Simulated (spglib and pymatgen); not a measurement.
The cell below is in an arbitrary setting: basis, origin, orientation and order of atoms are not standard.

```xyz
40
Lattice="10.8504 1.6820 -10.4783 -6.1346 -8.7662 14.2210 6.4572 -6.6759 -5.3805" Properties=species:S:1:pos:R:3 pbc="T T T"
Gd     1.9278   -13.4317     7.0149
Gd     3.0342    -7.4379     1.5847
Gd    -0.1982    -4.0959     4.2782
Gd     4.0002   -11.3792     1.6022
Gd    11.1439    -6.4153    -6.6901
Gd     5.6441    -3.6862    -1.3085
Gd     5.7062    -7.2578    -1.4641
Gd     2.9557    -3.8637     1.7303
Gd     8.8688    -7.0201    -3.9956
Gd    -1.5846   -10.6336    10.0344
O      9.5958    -0.9429    -7.6463
O      1.6601    -2.4214     0.5142
O      8.3732    -2.8734    -5.7846
O     -0.9133   -10.1724     7.8953
O      6.7043    -5.5452    -0.3099
O      8.8220    -6.6060    -6.2593
O     11.4950   -10.0544    -4.5072
O      2.5478    -7.7160     3.8920
O      3.6227    -7.7317    -0.6056
O      6.6285    -6.9203    -3.5468
O     10.4026    -4.3497    -7.3889
O      1.9851    -5.5723     0.5569
O      4.2654    -1.9417    -1.8365
O      8.4934   -10.8882    -1.5674
O      4.2101    -5.7040     2.5383
O      6.1400    -3.4361    -3.6039
O      4.4342    -5.4234    -2.2518
O      4.4126    -9.1775     2.1362
O      3.4539   -11.3337     3.9050
O      0.3055    -8.2125     6.0740
O      6.9816    -8.7034    -0.2211
O     -1.7082    -6.7685     7.6729
O      6.3222   -11.2161     1.1714
O     11.6872    -6.4336    -8.9960
Y      4.5059   -13.2717     4.5593
Y      9.9149   -12.4482    -0.6775
Y      6.6950    -9.1107     2.0195
Y      7.0661   -13.1364     2.1086
Y      1.2712    -9.9359     7.2407
Y      4.1275    -9.2468     4.4624
```

Q: Find the space group, the conventional cell and the occupied Wyckoff positions.

A: Orthorhombic, point group 222, Pearson symbol oI80; the primitive cell holds 40 atoms. Sites, in one of the equivalent choices of origin:

Space group I2₁2₁2₁ (No. 24); a = 10.730 Å, b = 10.734 Å, c = 10.741 Å, α = β = γ = 90.00°

```json
[
 {"atom": "Y", "site": "8d", "symmetry": "1", "x": "0.2490", "y": "0.2499", "z": "0.2505"},
 {"atom": "Y", "site": "4a", "symmetry": "2..", "x": "0.0330", "y": "0.5000", "z": "0.2500"},
 {"atom": "Gd", "site": "4c", "symmetry": "..2", "x": "0.0000", "y": "0.2500", "z": "0.0333"},
 {"atom": "Gd", "site": "4b", "symmetry": ".2.", "x": "0.2500", "y": "0.0323", "z": "0.0000"},
 {"atom": "Gd", "site": "4b", "symmetry": ".2.", "x": "0.2500", "y": "0.5317", "z": "0.0000"},
 {"atom": "Gd", "site": "4c", "symmetry": "..2", "x": "0.0000", "y": "0.2500", "z": "0.5316"},
 {"atom": "Gd", "site": "4a", "symmetry": "2..", "x": "0.4677", "y": "0.0000", "z": "0.2500"},
 {"atom": "O", "site": "8d", "symmetry": "1", "x": "0.1519", "y": "0.3794", "z": "0.1121"},
 {"atom": "O", "site": "8d", "symmetry": "1", "x": "0.6215", "y": "0.1108", "z": "0.3477"},
 {"atom": "O", "site": "8d", "symmetry": "1", "x": "0.1195", "y": "0.1092", "z": "0.1538"},
 {"atom": "O", "site": "8d", "symmetry": "1", "x": "0.1091", "y": "0.3494", "z": "0.3778"},
 {"atom": "O", "site": "8d", "symmetry": "1", "x": "0.3887", "y": "0.1528", "z": "0.1210"},
 {"atom": "O", "site": "8d", "symmetry": "1", "x": "0.3474", "y": "0.1214", "z": "0.3895"}
]
```

The structure is the DFT-relaxed one (GGA, GGA+U or r2SCAN) of Materials Project entry mp-752459. Worked out with spglib and pymatgen to 0.01 Å.
